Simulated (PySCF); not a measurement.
Gas-phase reaction: 4 SiH2ClNH2 + SiH2 → 2 N + 4 SiH3Cl + SiH2(NH2)2

Method: PySCF energies (xtb for GFN2) plus ideal-gas RRHO corrections (1 bar). † marks an energy on the PBE0/def2-TZVP geometry and frequencies; other levels use their own. Open shells (unrestricted): N (multiplicity 4); the rest are closed-shell singlets. GFN2 has no spin-polarisation term. No R ln 2 is added for the mirror-image form of SiH2(NH2)2. SiH2ClNH2, SiH2(NH2)2: computed as isolated molecules; such fragments, hydroxides, amides, oligomers or adducts are transient or little studied in the gas. The harmonic model lacks anharmonicity and excited electronic states, which grow with temperature; levels with a mode under 35 cm⁻¹ are left out. Internal rotation in SiH2ClNH2, SiH2(NH2)2 is treated as a harmonic vibration of one conformer, which makes the entropy rough.

ΔH° and ΔS° at 298 K: GFN2-xTB 1495 kJ, 197 J/K; HF/def2-TZVP† 393 kJ, 216 J/K; PBE0/def2-QZVP† 946 kJ, 216 J/K.

### Question
With the heat capacities included, give log10 K (1 bar) at 600, 800, 1400, 1600, 1800 K from GFN2-xTB, HF/def2-TZVP†, PBE0/def2-QZVP†.

### Answer
```tsv
T (K)	GFN2-xTB	HF/def2-TZVP†	PBE0/def2-QZVP†
600	-119.9	-23.0	-71.1
800	-87.3	-14.4	-50.5
1400	-45.4	-3.4	-24.0
1600	-38.4	-1.5	-19.6
1800	-33.0	-0.1	-16.1
```
